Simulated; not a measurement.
Slip systems of NaF (rock salt). Tilted periodic cells with one fault, atoms relaxed along the normal alone, height of the stack held; peaks read from 12 or 18 points a line.

Candidates: {110}, gap 1.66 Å, along 1/2<110>; {111}, gap 1.36 Å, along 1/2<110>; {100}, gap 2.35 Å, along <100>; {100}, gap 2.35 Å, along 1/2<110>. Scalar-relativistic, no spin-orbit coupling.

Q: Order them by highest fault energy (lowest first) at the level the program with PBE.

A: {110}, gap 1.66 Å, along 1/2<110> (0.36 J/m²), {100}, gap 2.35 Å, along 1/2<110> (0.62 J/m²), {111}, gap 1.36 Å, along 1/2<110> (0.72 J/m²), {100}, gap 2.35 Å, along <100> (1.0 J/m²)
